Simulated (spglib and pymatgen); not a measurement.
## CoAgO$_{2}$: a form to analyse

A powder of CoAgO2 is hexagonal.

Simulated powder pattern, Cu Kα1, λ = 1.54056 Å (kinematic, ideal powder, no thermal factors, no anomalous dispersion; the 18 strongest lines at most, above 1 %, up to 2θ = 90°):

| 2θ (°) | I/Imax (%) |
|---|---|
| 14.41 | 11 |
| 29.05 | 68 |
| 36.97 | 100 |
| 39.17 | 83 |
| 42.61 | 27 |
| 44.20 | 5.3 |
| 52.39 | 37 |
| 58.42 | 35 |
| 60.21 | 7.3 |
| 65.07 | 16 |
| 65.15 | 28 |
| 72.87 | 27 |
| 77.34 | 9.9 |
| 78.72 | 9.7 |
| 80.21 | 4.7 |
| 81.01 | 4.5 |
| 88.25 | 7.6 |
| 88.82 | 7.9 |

Problem. What lattice and cell parameters give these lines?

Solution. Centring P, a = 2.8615 Å, b = 2.8615 Å, c = 12.2857 Å, α = 90.00°, β = 90.00°, γ = 120.00°. Lines: 14.41° (0002), 29.05° (0004), 36.97° (1 0 -1 1), 39.17° (1 0 -1 2), 42.61° (1 0 -1 3), 44.20° (0006), 52.39° (1 0 -1 5), 58.42° (1 0 -1 6), 60.21° (0008), 65.07° (1 0 -1 7), 65.15° (1 1 -2 0), 72.87° (1 1 -2 4), 77.34° (2 0 -2 1), 78.72° (2 0 -2 2), 80.21° (1 0 -1 9), 81.01° (2 0 -2 3), 88.25° (2 0 -2 5), 88.82° (1 0 -1 10). The structure behind the pattern has space group P6₃/mmc (No. 194); the lines alone need not fix it.

The structure is the DFT-relaxed one (GGA, GGA+U or r2SCAN) of Materials Project entry mp-19178. Analysis: spglib and pymatgen, 0.01 Å.
